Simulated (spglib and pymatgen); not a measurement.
```
RbPrO2
1.0
    1.84008     1.06237     6.56594
   -1.84008     1.06237     6.56594
    0.00000    -2.12474     6.56594
Rb Pr O
1 1 2
Direct
  0.00000   0.00000   0.00000
  0.50000   0.50000   0.50000
  0.77215   0.77215   0.77215
  0.22785   0.22785   0.22785
```

Problem. Compute the reciprocal basis b1, b2, b3 (a_i·b_j = 2π δ_ij).

Solution. rows in 1/Å:
```
 1.7073   0.9857   0.3190
-1.7073   0.9857   0.3190
 0.0000  -1.9714   0.3190
```

Zone volume 3.221 Å⁻³.

Problem. How many irreducible k-points remain of a Γ-centred 14×14×14 mesh, with time reversal?

Solution. 288 of 2744.

The structure is the DFT-relaxed one (GGA, GGA+U or r2SCAN) of Materials Project entry mp-1101401. Analysis: spglib and pymatgen, 0.01 Å.
